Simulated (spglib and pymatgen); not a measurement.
## LiZnRhF₆: a form to analyse

An unreduced description of a crystal follows.

```yaml
crystal:
  lattice:
    - [0.00000, 0.00000, 9.43747]
    - [0.00000, 4.76251, -9.43747]
    - [-4.76251, -4.76251, 9.43747]
  atoms:
    - { symbol: F, position: [0.95023, 0.24123, 0.54301] }
    - { symbol: F, position: [0.95023, 0.64093, 0.44271] }
    - { symbol: F, position: [0.67872, 0.02877, 0.93678] }
    - { symbol: F, position: [0.61895, 0.64093, 0.43632] }
    - { symbol: F, position: [0.00587, 0.02785, 0.93632] }
    - { symbol: F, position: [0.34993, 0.04063, 0.94271] }
    - { symbol: F, position: [0.61895, 0.25401, 0.54940] }
    - { symbol: F, position: [0.34993, 0.64093, 0.04301] }
    - { symbol: F, position: [0.29088, 0.64093, 0.43678] }
    - { symbol: F, position: [0.00587, 0.64093, 0.04940] }
    - { symbol: F, position: [0.29088, 0.25309, 0.54894] }
    - { symbol: F, position: [0.67872, 0.64093, 0.04894] }
    - { symbol: Li, position: [0.31525, 0.64093, 0.74286] }
    - { symbol: Li, position: [0.31525, 0.64093, 0.24286] }
    - { symbol: Rh, position: [0.64838, 0.64093, 0.24286] }
    - { symbol: Rh, position: [0.64838, 0.64093, 0.74286] }
    - { symbol: Zn, position: [0.98499, 0.64093, 0.74286] }
    - { symbol: Zn, position: [0.98499, 0.64093, 0.24286] }
```

Determine the space group and list the independent atoms.

Tetragonal, point group 4mm, Pearson symbol tP18; the primitive cell holds 18 atoms. Sites, in one of the equivalent choices of origin:

Space group P4₂nm (No. 102); a = b = 4.7625 Å, c = 9.4375 Å, α = β = γ = 90.00°

| atom | site | symmetry | x | y | z |
|---|---|---|---|---|---|
| Li | 2a | 2.mm | 0.0000 | 0.0000 | 0.9993 |
| Zn | 2a | 2.mm | 0.0000 | 0.0000 | 0.6691 |
| Rh | 2a | 2.mm | 0.0000 | 0.0000 | 0.3325 |
| F | 4c | ..m | 0.3065 | 0.3065 | 0.9965 |
| F | 4c | ..m | 0.3061 | 0.3061 | 0.6689 |
| F | 4c | ..m | 0.6998 | 0.6998 | 0.3342 |

The structure is the DFT-relaxed one (GGA, GGA+U or r2SCAN) of Materials Project entry mp-1222336. By spglib and pymatgen, symprec 0.01 Å.
